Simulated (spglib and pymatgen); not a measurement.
# K$_{2}$VAgS$_{4}$ in Fddd

Space group Fddd, origin choice 1 (No. 70); a = 5.7946 Å, b = 13.0130 Å, c = 22.3583 Å, α = β = γ = 90.00°

```csv
atom,site,symmetry,x,y,z
K,16g,..2,0.0000,0.0000,0.1805
V,8a,222,0.0000,0.0000,0.0000
Ag,8b,222,0.5000,0.5000,0.5000
S,32h,1,0.0465,0.1497,0.3071
```

Problem. What layers does a cut along (010) meet, and what is the surface unit cell?

Solution. Surface mesh 5.795 Å × 11.548 Å, angle 104.5°, area 64.78 Å². The stacking repeats (up to a lateral shift) every 6.507 Å. Layers (atoms within 0.1 Å grouped), per mesh:

```tsv
layer	height (Å)	atoms	gap to next (Å)
1	0.00	S2	0.64
2	0.64	S2	1.31
3	1.95	Ag K2 V	1.31
4	3.25	S2	0.64
5	3.90	S2	1.31
6	5.20	Ag K2 V	1.31
```

Structure: Materials Project mp-8900, relaxed with DFT. Worked out with spglib and pymatgen to 0.01 Å.
